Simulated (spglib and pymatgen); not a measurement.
# GdGa$_{6}$ in P4/nbm

Space group P4/nbm, origin choice 1 (No. 125); a = b = 5.9422 Å, c = 7.5507 Å, α = β = γ = 90.00°

```json
[
 {"atom": "Gd", "site": "2d", "symmetry": "-42m", "x": "0.0000", "y": "0.5000", "z": "0.5000"},
 {"atom": "Ga", "site": "4g", "symmetry": "4..", "x": "0.0000", "y": "0.0000", "z": "0.3399"},
 {"atom": "Ga", "site": "8m", "symmetry": "..m", "x": "0.3044", "y": "0.1956", "z": "0.1531"}
]
```

**Question.** What layers does a cut along (101) meet, and what is the surface unit cell?

**Answer.** Surface mesh 5.942 Å × 9.608 Å, angle 90.0°, area 57.10 Å². The stacking repeats (up to a lateral shift) every 4.670 Å. Layers (atoms within 0.1 Å grouped), per mesh:

| layer | height (Å) | atoms | gap to next (Å) |
|---|---|---|---|
| 1 | 0.02 | Ga2 | 0.53 |
| 2 | 0.55 | Ga | 0.20 |
| 3 | 0.75 | Gd | 0.20 |
| 4 | 0.95 | Ga | 0.53 |
| 5 | 1.47 | Ga2 | 0.88 |
| 6 | 2.36 | Ga2 | 0.53 |
| 7 | 2.88 | Ga | 0.20 |
| 8 | 3.08 | Gd | 0.20 |
| 9 | 3.28 | Ga | 0.53 |
| 10 | 3.81 | Ga2 | 0.88 |

The structure is the DFT-relaxed one (GGA, GGA+U or r2SCAN) of Materials Project entry mp-1104838. By spglib and pymatgen, symprec 0.01 Å.
